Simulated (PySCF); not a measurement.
Gas-phase reaction: CH₂FCF₃ + 2 C₄H₁₀ (isobutane) = 4 CH₂F + 2 C₃H₇ (i-propyl)

Energies from PySCF, thermal terms from the rigid-rotor harmonic-oscillator model, ideal gas at 1 bar. † marks an energy on the PBE0/def2-TZVP geometry and frequencies; other levels use their own. MP2 freezes the core. 6-31G* has spherical d functions here. Open shells (unrestricted): CH₂F (multiplicity 2), C₃H₇ (i-propyl) (multiplicity 2); the rest are closed-shell singlets. B3LYP is the form with VWN-RPA correlation. CH₂F: computed as isolated molecules; such fragments, hydroxides, amides, oligomers or adducts are transient or little studied in the gas. MP2 isn't extrapolated to the basis-set limit; its ΔH°(298 K) is 1292.8 kJ in def2-SVP and 1282.8 kJ in def2-TZVPP. The harmonic model lacks anharmonicity and excited electronic states, which grow with temperature; levels with a mode under 35 cm⁻¹ are left out. Internal rotation in CH₂FCF₃, C₄H₁₀ (isobutane), C₃H₇ (i-propyl) is treated as a harmonic vibration of one conformer, which makes the entropy rough.

ΔH° and ΔS° at 298 K: B3LYP/6-31G* 1186 kJ, 625 J/K; M06-2X/def2-TZVP† 1225 kJ, 630 J/K; MP2/def2-TZVPP† 1283 kJ, 630 J/K.

Question: With the heat capacities included, give log10 K (1 bar) at 500, 1200, 1800, 2000, 2500 K from B3LYP/6-31G*, M06-2X/def2-TZVP†, MP2/def2-TZVPP†.

Answer: 
| T (K) | B3LYP/6-31G* | M06-2X/def2-TZVP† | MP2/def2-TZVPP† |
|---|---|---|---|
| 500 | -91.1 | -94.9 | -100.9 |
| 1200 | -18.7 | -20.1 | -22.6 |
| 1800 | -1.8 | -2.6 | -4.3 |
| 2000 | 1.5 | 0.8 | -0.7 |
| 2500 | 7.4 | 7.0 | 5.8 |
